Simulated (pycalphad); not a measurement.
# Effect of Sn content in Zn-Sn

Computed with pycalphad from the COST 507 light-alloy database (1999), at 1 atm. The database dates from 1999; later assessments differ in places, in temperatures and in the compounds included. Phase fractions are per mole of atoms.

| alloy | liquidus (K) | first solid | solidus (K) | phases at 500 K |
|---|---|---|---|---|
| Zn-14.57Sn (at.%) | 651 | hcp (Zn) | 472 | hcp (Zn) 0.82, liquid 0.18 |
| Zn-29.15Sn (at.%) | 639 | hcp (Zn) | 472 | hcp (Zn) 0.64, liquid 0.36 |
| Zn-58.3Sn (at.%) | 587 | hcp (Zn) | 472 | liquid 0.72, hcp (Zn) 0.28 |
